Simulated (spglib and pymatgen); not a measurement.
```yaml
crystal:
  lattice:
    - [5.72973, 0.00000, 0.00000]
    - [0.00000, 5.72973, 0.00000]
    - [0.00000, 0.00000, 5.72973]
  atoms:
    - { symbol: Rh, position: [0.00000, 0.50000, 0.50000] }
    - { symbol: Rh, position: [0.50000, 0.50000, 0.00000] }
    - { symbol: Rh, position: [0.50000, 0.00000, 0.50000] }
    - { symbol: Rh, position: [0.00000, 0.00000, 0.00000] }
    - { symbol: S, position: [0.39230, 0.10770, 0.89230] }
    - { symbol: S, position: [0.60770, 0.89230, 0.10770] }
    - { symbol: S, position: [0.10770, 0.89230, 0.39230] }
    - { symbol: S, position: [0.89230, 0.10770, 0.60770] }
    - { symbol: S, position: [0.89230, 0.39230, 0.10770] }
    - { symbol: S, position: [0.10770, 0.60770, 0.89230] }
    - { symbol: S, position: [0.60770, 0.60770, 0.60770] }
    - { symbol: S, position: [0.39230, 0.39230, 0.39230] }
```

### Question
Give it as an XYZ file.

### Answer

```xyz
12
Lattice="5.7297 0.0000 0.0000 0.0000 5.7297 0.0000 0.0000 0.0000 5.7297" Properties=species:S:1:pos:R:3 pbc="T T T"
Rh     0.0000     2.8649     2.8649
Rh     2.8649     2.8649     0.0000
Rh     2.8649     0.0000     2.8649
Rh     0.0000     0.0000     0.0000
S      2.2478     0.6171     5.1126
S      3.4820     5.1126     0.6171
S      0.6171     5.1126     2.2478
S      5.1126     0.6171     3.4820
S      5.1126     2.2478     0.6171
S      0.6171     3.4820     5.1126
S      3.4820     3.4820     3.4820
S      2.2478     2.2478     2.2478
```

Coordinates from mp-22555 of the Materials Project (computed, not measured). Worked out with spglib and pymatgen to 0.01 Å.
